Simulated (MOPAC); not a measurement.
MOPAC input (AM1):

```
AM1 1SCF GEO-OK AUX(PRECISION=9) THREADS=1
AlF

Al   -0.00000000 1   -0.00000000 1   -0.68384703 1
F     0.00000000 1    0.00000000 1    0.98777904 1
```

From the last part of the output:

```
                                                       MOPAC v23.2.5 Linux

          FINAL HEAT OF FORMATION =        -70.98768 KCAL/MOL =    -297.01246 KJ/MOL

          COSMO AREA              =         79.79 SQUARE ANGSTROMS
          COSMO VOLUME            =         65.38 CUBIC ANGSTROMS

          IONIZATION POTENTIAL    =          9.042270 EV
          HOMO LUMO ENERGIES (EV) =         -9.042 -0.060
          NO. OF FILLED LEVELS    =          5
          MOLECULAR WEIGHT        =         45.9799         POINT GROUP:  C*v

          MOLECULAR DIMENSIONS (Angstroms)

            Atom       Atom       Distance
            F     2   Al     1     1.67163
            F     2   Al     1     0.00000
           Al     1    F     2     0.00000

          SCF CALCULATIONS        =          1

   ATOM   CHEMICAL          X               Y               Z
  NUMBER   SYMBOL      (ANGSTROMS)     (ANGSTROMS)     (ANGSTROMS)

     1      Al         -0.00000000  *  -0.00000000  *  -0.68384703  *
     2       F          0.00000000  *   0.00000000  *   0.98777904  *

                             CARTESIAN COORDINATES

   1   Al       -0.000000000    -0.000000000    -0.683847030
   2    F        0.000000000     0.000000000     0.987779040

           Empirical Formula: Al F  =     2 atoms

      MOLECULAR POINT GROUP   :   C*v

                  EIGENVALUES
 -46.72035 -15.20553 -13.93248 -13.93248  -9.04227  -0.06049  -0.06049   3.40233

              NET ATOMIC CHARGES AND DIPOLE CONTRIBUTIONS

  ATOM NO.   TYPE          CHARGE      No. of ELECS.   s-Pop       p-Pop
    1         Al           0.368561        2.6314     1.82462     0.80682
    2          F          -0.368561        7.3686     1.88124     5.48732
 DIPOLE           X         Y         Z       TOTAL
 POINT-CHG.     0.000     0.000    -2.959     2.959
 HYBRID        -0.000     0.000     3.267     3.267
 SUM           -0.000     0.000     0.307     0.307

          ATOMIC ORBITAL ELECTRON POPULATIONS

     Atom    s        px        py        pz
    1 Al   1.82462   0.13723   0.13723   0.53236
    2  F   1.88124   1.86277   1.86277   1.76177

 **********************
 *                    *
 * JOB ENDED NORMALLY *
 *                    *
 **********************

 == MOPAC DONE ==
```
